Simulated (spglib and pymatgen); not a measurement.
SrHfO₃: one structure

```cif
data_Hf4O12Sr4
_chemical_formula_sum 'Sr4 Hf4 O12'
_space_group_name_H-M_alt 'Pnma'
_space_group_IT_number 62
_space_group_name_Hall '-P 2ac 2n'
_cell_length_a 5.77701
_cell_length_b 8.14071
_cell_length_c 5.76053
_cell_angle_alpha 90.000
_cell_angle_beta 90.000
_cell_angle_gamma 90.000
loop_
_space_group_symop_operation_xyz
  'x, y, z'
  '-x, -y, -z'
  '-x+1/2, -y, z+1/2'
  'x+1/2, y, -z+1/2'
  'x+1/2, -y+1/2, -z+1/2'
  '-x+1/2, y+1/2, z+1/2'
  '-x, y+1/2, -z'
  'x, -y+1/2, z'
loop_
_atom_site_label
_atom_site_type_symbol
_atom_site_symmetry_multiplicity
_atom_site_Wyckoff_symbol
_atom_site_fract_x
_atom_site_fract_y
_atom_site_fract_z
_atom_site_occupancy
Sr1 Sr 4 c 0.02440 0.25000 0.99478 1
Hf1 Hf 4 b 0.00000 0.00000 0.50000 1
O1 O 8 d 0.21929 0.53476 0.21931 1
O2 O 4 c 0.48661 0.25000 0.06634 1
```

Q: Treat the ions as point charges Sr +2, Hf +4, O -2: what are the Madelung potentials and the lattice sum per formula unit?

A: Ewald energy -173.60 eV per SrHfO3 (-16750 kJ/mol). Potentials: Sr (4c) -19.82 V, Hf (4b) -42.73 V, O (8d) 22.76 V, O (4c) 22.80 V (zero of potential: the cell average). This is the point-charge term alone, without repulsion, polarisation or covalency.

Structure: Materials Project mp-3378, relaxed with DFT. By spglib and pymatgen, symprec 0.01 Å.
